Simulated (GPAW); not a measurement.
## rock-salt (TiN)₁₋ₓ(TaN)ₓ at x = 0.875: the N K absorption edge

Aim: the N K edge in rock-salt (TiN)₁₋ₓ(TaN)ₓ at x = 0.875, one member of a composition series.

Method: X-ray absorption from dipole matrix elements to empty bands, plane-wave PAW PBE, without spin-orbit coupling, in GPAW 26.7.0.

## (1) The starting structure

The cell holds 16 atoms: 7 Ta, 8 N and 1 Ti. Its edges and angles: a = 6.120 Å, b = 6.120 Å, c = 6.120 Å, α = 60.0°, β = 60.0°, γ = 60.0°. 16-atom rock-salt cell, 7 of 8 Ti sites taken by Ta at random, lattice constants typed for the ends and interpolated (Vegard).

## (2) Relaxation

The cell was built by hand, so its atoms are relaxed first: near-edge features follow bond lengths closely.

The input, relax.py:

```python
import numpy as np
from ase import Atoms
from ase.parallel import parprint, paropen
from gpaw import GPAW, PW, FermiDirac, Mixer, MixerDif, setup_paths
from ase.optimize import BFGS

atoms = Atoms('TaNTaNTiNTaNTaNTaNTaNTaN',
    cell=[[0, 4.3275, 4.3275],
     [4.3275, 0, 4.3275],
     [4.3275, 4.3275, 0]],
    scaled_positions=[[0.998079, 0.000626, 0.999463],
     [0.751463, 0.249124, 0.251371],
     [0.995482, 0.002528, 0.500067],
     [0.748645, 0.252513, 0.751742],
     [0.000633, 0.499626, 0.000239],
     [0.75448, 0.747063, 0.250001],
     [0.000161, 0.499762, 0.497838],
     [0.752443, 0.752014, 0.744852],
     [0.500592, 0.001417, 0.000574],
     [0.247669, 0.247129, 0.250086],
     [0.501786, 0.001334, 0.501055],
     [0.249106, 0.248774, 0.750887],
     [0.500688, 0.502083, 0.999192],
     [0.249508, 0.749845, 0.252969],
     [0.501837, 0.498929, 0.500754],
     [0.247576, 0.750314, 0.750738]],
    pbc=True)
atoms.calc = GPAW(legacy_gpaw=True, mode=PW(500, force_complex_dtype=True), xc='PBE', setups={},
    kpts={'size': (4, 4, 4), 'gamma': True}, occupations=FermiDirac(0.08),
    charge=0, mixer=Mixer(0.1, 5, 50), maxiter=150,
    convergence={'density': 0.0001, 'eigenstates': 1e-6}, txt='relax.txt')
steps = []
opt = BFGS(atoms, logfile='-')
opt.attach(lambda: steps.append([atoms.get_potential_energy(), float(np.linalg.norm(atoms.get_forces(), axis=1).max())]))
done = opt.run(fmax=0.05, steps=30)
out = dict(done=bool(done), steps=steps, frac=atoms.get_scaled_positions().tolist())
import json
with paropen('out.json', 'w') as f:
    json.dump(out, f)
```

Run with:

```bash
$ OMP_NUM_THREADS=1 mpirun -n 4 gpaw python relax.py
```

Numbers of over 12 decimals in the logs are rounded to 6 here.

The log of the run:

```text
Input parameters:
  convergence: {density: 0.0001,
                eigenstates: 1e-06}
  kpts: {gamma: True,
         size: (4, 4, 4)}
  maxiter: 150
  mixer: {backend: pulay,
          beta: 0.1,
          method: separate,
          nmaxold: 5,
          weight: 50}
  mode: {ecut: 500.0,
         force_complex_dtype: True,
         name: pw}
  occupations: {fixmagmom: False,
                name: fermi-dirac,
[...]
Forces in eV/Ang:
[...]
14 Ta   -0.00707    0.00861    0.00762
 15 N     0.02684    0.00816    0.01723
Step     Time          Energy          fmax
BFGS:    0 02:51:18     -153.322173        0.998381
BFGS:    1 02:51:55     -153.364494        0.726319
BFGS:    2 02:52:42     -153.425217        0.260368
BFGS:    3 02:53:16     -153.435846        0.304116
[...]
BFGS:   19 03:02:16     -153.866034        0.066145
BFGS:   20 03:02:35     -153.866429        0.043279
[key lines of the parts left out:]
Converged after 5 iterations.
Dipole moment: (-0.297911, -0.530922, -0.606132) |e|*Ang
Free energy:   -153.866429
Fermi level: 15.49542
```

Elapsed: 13 min, on 4 MPI ranks of Intel Xeon Platinum 8488C (Sapphire Rapids), shared host; peak memory 0.42 GiB; 52 min of CPU time.

In 20 steps the energy fell by 530 meV (energies extrapolated to zero smearing) and the largest force to 0.043 eV/Å. Atom 14 (N; the text counts from 1, the script from 0) is among those that moved most, by 0.16 Å.

## (3) The field without a hole

A plain self-consistent run shows whether there is a gap, which decides the set-up of the core-hole run.

The input, scf.py:

```python
import numpy as np
from ase import Atoms
from ase.parallel import parprint, paropen
from gpaw import GPAW, PW, FermiDirac, Mixer, MixerDif, setup_paths
from gpaw.test import gen
setup_paths.insert(0, '.')
gen('N', name='nch1s', xcname='PBE', corehole=(1, 0, 0), write_xml=True)
from gpaw.mpi import world
world.barrier()

atoms = Atoms('TaNTaNTiNTaNTaNTaNTaNTaN',
    cell=[[0, 4.3275, 4.3275],
     [4.3275, 0, 4.3275],
     [4.3275, 4.3275, 0]],
    scaled_positions=[[0.0128844, 0.9761947, 0.0088864],
     [0.7577858, 0.2560849, 0.2263715],
     [0.9736786, 0.0098384, 0.5099457],
     [0.7603417, 0.2612751, 0.7595713],
     [0.0038421, 0.5056093, 0.0066934],
     [0.7336771, 0.7522921, 0.2517741],
     [0.0122024, 0.5111015, 0.4754868],
     [0.7579781, 0.7262084, 0.757521],
     [0.5104117, 0.0100966, 0.973884],
     [0.2505888, 0.2334223, 0.2509125],
     [0.5012484, 0.0046798, 0.5064854],
     [0.2254046, 0.2599081, 0.7591598],
     [0.4757965, 0.5112588, 0.010925],
     [0.2617372, 0.7622454, 0.2609933],
     [0.5104095, 0.4739112, 0.5087891],
     [0.2508768, 0.7493025, 0.7330935]],
    pbc=True)
atoms.calc = calc = GPAW(legacy_gpaw=True, mode=PW(500, force_complex_dtype=True), xc='PBE', setups={1: 'nch1s'},
    kpts={'size': (4, 4, 4), 'gamma': True}, occupations=FermiDirac(0.05),
    charge=0, mixer=Mixer(0.1, 5, 50), maxiter=150,
    convergence={'density': 0.0001, 'eigenstates': 1e-6}, txt='scf.txt')
energy = atoms.get_potential_energy() + calc.get_reference_energy()
ef = calc.get_fermi_level()
out = dict(energy=energy, fermi=ef, forces=atoms.get_forces().tolist())
parprint(f'all-electron energy {energy:.4f} eV, Fermi level {ef:.4f} eV')
ev = np.array([[calc.get_eigenvalues(k, s) for k in range(len(calc.get_ibz_k_points()))] for s in range(calc.get_number_of_spins())])
out['homo'], out['lumo'], out['counts'] = ev[ev < ef].max(), ev[ev > ef].min(), sorted(set((ev < ef).sum((0, 2)).tolist()))
out['filled'] = (ev[:, 0] < ef).sum(1).tolist()
import json
with paropen('out.json', 'w') as f:
    json.dump(out, f)
```

Run with:

```bash
$ OMP_NUM_THREADS=1 mpirun -n 4 gpaw python scf.py
```

The log of the run:

```text
Input parameters:
  convergence: {density: 0.0001,
                eigenstates: 1e-06}
  kpts: {gamma: True,
         size: (4, 4, 4)}
  maxiter: 150
  mixer: {backend: pulay,
          beta: 0.1,
          method: separate,
          nmaxold: 5,
          weight: 50}
  mode: {ecut: 500.0,
         force_complex_dtype: True,
         name: pw}
  occupations: {fixmagmom: False,
                name: fermi-dirac,
                width: 0.05}
  setups: {1: nch1s}
  xc: PBE

Initialize ...

[... PAW data sets ...]

Reference energy: -3004284.876215  # eV

Spin-paired calculation

[... convergence settings ...]
Symmetries present (total): 1
  [... symmetry matrices ...]

64 k-points: 4 x 4 x 4 Monkhorst-Pack grid + [1/8,1/8,1/8]
36 k-points in the irreducible part of the Brillouin zone
       k-points in crystal coordinates                weights
   0:     0.00000000    0.00000000    0.00000000          1/64
   1:     0.00000000    0.00000000    0.25000000          2/64
   2:     0.00000000    0.00000000    0.50000000          1/64
   3:     0.00000000    0.25000000   -0.25000000          2/64
   4:     0.00000000    0.25000000    0.00000000          2/64
   5:     0.00000000    0.25000000    0.25000000          2/64
   6:     0.00000000    0.25000000    0.50000000          2/64
   7:     0.00000000    0.50000000    0.00000000          1/64
   8:     0.00000000    0.50000000    0.25000000          2/64
   9:     0.00000000    0.50000000    0.50000000          1/64
          ...
  35:     0.50000000    0.50000000    0.50000000          1/64

Wave functions: Plane wave expansion
  Cutoff energy: 500.000 eV
  Number of coefficients (min, max): 4088, 4140
  Pulay-stress correction: 0.000000 eV/Ang^3 (de/decut=0.000000)
  Using FFTW library
  Wavefunction extrapolation:
    Improved wavefunction reuse through dual PAW basis

Occupation numbers: Fermi-Dirac:
  width: 0.0500  # eV

Eigensolver
   Davidson(niter=2)

Densities:
  Coarse grid: 32*32*32 grid
  Fine grid: 64*64*64 grid
  Total Charge: 0.000000

Density mixing:
  Method: separate
  Backend: pulay
  Linear mixing parameter: 0.1
  old densities: 5
  Width of damping distribution: 1.1
  Damping of long wavelength oscillations: 50

[... Hamiltonian set-up ...]
Number of atoms: 16
Number of atomic orbitals: 136
Number of bands in calculation: 90
Number of valence electrons: 143
Bands to converge: occupied

... initialized

Initializing position-dependent things.

Density initialized from atomic densities
Creating initial wave functions:
  90 bands from LCAO basis set

                     N
               N
           Ta   N
         N     Ta   N
              N
         Ta     Ta
          TaTa N
        N    Ta
       Ti

Atomic positions and initial magnetic moments

Positions:
   0 Ta     4.262938    0.094213    4.280240    ( 0.0000,  0.0000,  0.0000)
   1 N      2.087830    4.258941    4.387525    ( 0.0000,  0.0000,  0.0000)
   2 Ta     2.249366    6.420384    4.256170    ( 0.0000,  0.0000,  0.0000)
   3 N      4.417713    6.577424    4.421047    ( 0.0000,  0.0000,  0.0000)
   4 Ti     2.216990    0.045592    2.204651    ( 0.0000,  0.0000,  0.0000)
   5 N      4.345096    4.264540    6.430532    ( 0.0000,  0.0000,  0.0000)
   6 Ta     4.269461    2.110475    2.264598    ( 0.0000,  0.0000,  0.0000)
[...]
13 N      4.428065    2.262116    4.431285    ( 0.0000,  0.0000,  0.0000)
  14 Ta     4.252636    4.410582    4.259648    ( 0.0000,  0.0000,  0.0000)
  15 N      6.415069    4.258131    4.328276    ( 0.0000,  0.0000,  0.0000)

Unit cell:
           periodic     x           y           z      points  spacing
  1. axis:    yes    0.000000    4.327500    4.327500    32     0.1562
  2. axis:    yes    4.327500    0.000000    4.327500    32     0.1562
  3. axis:    yes    4.327500    4.327500    0.000000    32     0.1562

  Lengths:   6.120009   6.120009   6.120009
  Angles:   60.000000  60.000000  60.000000

Effective grid spacing dv^(1/3) = 0.1704

iter:   1  -166.035033
iter:   2  -159.376021   -0.56  -1.01
iter:   3  -153.276260   +0.05  -1.12
iter:   4  -153.638756   -0.80  -1.54
iter:   5  -156.650231   -0.53  -1.58
iter:   6  -153.720132   -0.62  -1.36
iter:   7  -153.826645   -1.34  -2.39
iter:   8  -153.827328   -1.95  -2.32
iter:   9  -153.772502c  -1.99  -2.25
iter:  10  -153.772392c  -2.89  -2.76
iter:  11  -153.764474c  -2.86  -2.74
iter:  12  -153.763229c  -3.79  -3.01
iter:  13  -153.762659c  -4.66  -3.29
iter:  14  -153.762649c  -4.61  -3.62
iter:  15  -153.762642c  -5.74  -3.82
iter:  16  -153.762637c  -6.26c -3.90
iter:  17  -153.762639c  -5.80  -4.12c
iter:  18  -153.762637c  -7.12c -4.27c

Converged after 18 iterations.

Dipole moment: (-0.295580, -0.528619, -0.603695) |e|*Ang

Energy contributions relative to reference atoms: (reference = -3004284.876215)

Kinetic:       +184.451598
Potential:     -173.602107
External:        +0.000000
XC:            -163.063352
Entropy (-ST):   -0.084702
Local:           -1.506425
SIC:             +0.000000
--------------------------
Free energy:   -153.804988
Extrapolated:  -153.762637

Showing only first 2 kpts
 Kpt  Band  Eigenvalues  Occupancy
  0    69     14.03566    2.00000
  0    70     16.12893    0.00001
  0    71     16.16462    0.00000
  0    72     16.74733    0.00000

  1    69     14.48034    2.00000
  1    70     15.30608    1.94920
  1    71     15.88257    0.00075
  1    72     15.93086    0.00029

Fermi level: 15.48844

No gap
No difference between direct/indirect transitions

Forces in eV/Ang:
  0 Ta    0.01669    0.00570   -0.00888
  1 N     0.01747   -0.01466    0.01026
  2 Ta    0.02736   -0.00974   -0.00631
  3 N     0.02416    0.03141    0.00289
  4 Ti    0.00912   -0.01359    0.00057
  5 N    -0.01933   -0.02501   -0.01952
  6 Ta    0.01007    0.01391   -0.00620
[...]
13 N     0.01070   -0.00711   -0.00799
 14 Ta   -0.01638   -0.00091    0.00522
 15 N     0.01473    0.00344    0.01113
Scalar-relativistic atomic PBE calculation for N (Nitrogen, Z=7)
Core hole in 1s state (1s occupation: 2.0)
300 radial gridpoints.
|------------------------------------------------|
|------------------------------------------------|
[... the atom generator's iteration count ...]

Energy contributions:
-------------------------
Kinetic:      +54.339986
XC:            -6.566540
Potential:   -102.225710
-------------------------
Total:        -54.452265

state      eigenvalue         ekin         rmax
-----------------------------------------------
1s^2.0 :   -14.137683    22.057244        0.148
2s^2.0 :    -0.682897     2.376541        1.013
2p^3.0 :    -0.260504     1.824138        0.974
-----------------------------------------------
(units: Bohr and Hartree)

Generating PAW setup
Kinetic energy of the core from tauc = 44.141722
Cutoffs:
rc(s)=1.140
rc(p)=1.000
rc(d)=1.090
rc(vbar)=1.120
rc(comp)=1.090
rc(nct)=1.140

Kinetic energy of the core states: 44.114489
Charge: 0.0
Core electrons: 2.0
Valence electrons: 5.0
Pseudo-core charge: 0.012446
Shape function alpha=8.417
Pseudo-electron charge 5.019651
state    eigenvalue         norm
--------------------------------
2s(2) :    -0.682897     1.073459
*s    :     0.317103
2p(3) :    -0.260504     0.953429
*p    :     0.739496
*d    :     0.000000
--------------------------------

Diagonalizing with gridspacing h=0.050

state   all-electron     PAW
-------------------------------
2s:      -0.682897    -0.683965
2p:      -0.260504    -0.262602
*d:                    0.047814
*f:                    0.075943
-------------------------------
all-electron energy -3004438.6389 eV, Fermi level 15.4884 eV
```

The job ended after 89 s (4 MPI ranks; peak memory 0.41 GiB; 5.9 min of CPU time).

The mesh shows no gap, so the system is treated as a metal and the core electron is put at the Fermi level (neutral cell).

## (4) Cell without a hole, the energy reference

The photon energy needs a difference of total energies, so the cell and mesh of the coming hole run are first run without a hole.

Edit scf.py of step 3 so:

```diff
@@ -32,3 +32,3 @@
 atoms.calc = calc = GPAW(legacy_gpaw=True, mode=PW(500, force_complex_dtype=True), xc='PBE', setups={1: 'nch1s'},
-    kpts={'size': (4, 4, 4), 'gamma': True}, occupations=FermiDirac(0.05),
+    kpts={'size': (5, 5, 5), 'gamma': True}, occupations=FermiDirac(0.1),
     charge=0, mixer=Mixer(0.1, 5, 50), maxiter=150,
```

The log of the run:

```text
Input parameters:
  convergence: {density: 0.0001,
                eigenstates: 1e-06}
  kpts: {gamma: True,
         size: (5, 5, 5)}
  maxiter: 150
  mixer: {backend: pulay,
          beta: 0.1,
          method: separate,
          nmaxold: 5,
          weight: 50}
  mode: {ecut: 500.0,
         force_complex_dtype: True,
         name: pw}
  occupations: {fixmagmom: False,
                name: fermi-dirac,
[...]
2s(2) :    -0.682897     1.073459
*s    :     0.317103
2p(3) :    -0.260504     0.953429
*p    :     0.739496
*d    :     0.000000
--------------------------------

Diagonalizing with gridspacing h=0.050

state   all-electron     PAW
-------------------------------
2s:      -0.682897    -0.683965
2p:      -0.260504    -0.262602
*d:                    0.047814
*f:                    0.075943
-------------------------------
all-electron energy -3004438.9425 eV, Fermi level 15.5061 eV
[key lines of the parts left out:]
Converged after 16 iterations.
Dipole moment: (-0.309295, -0.542967, -0.617969) |e|*Ang
Free energy:   -154.148194
Fermi level: 15.50612
```

The job ended after 2.3 min (4 MPI ranks; peak memory 0.48 GiB).

Reference energy: -3004438.942 eV with the cores included.

[end of part 1 of 3]

[Banner, clock and machine lines of the logs are left out without a mark of their own.]

[Logs are printed without paths, hosts, clocks, repeated set-up lines and the standing remarks that a program may print on its own settings, such as how far it seeks lower states.]

[Hosts, paths, dates, database ids (printed as entryN), source tags and the programs' standing remarks are cut or masked in the printed files.]

[Lists of maxima count a maximum above −3 eV only where it reaches 4 % of the highest in the window and stands out from its surroundings by 2 % of it (1.5 % where it reaches 55 %); shoulders and weaker maxima are passed over, and of the rest the first, up to two pre-edge ones and the few strongest are named.]
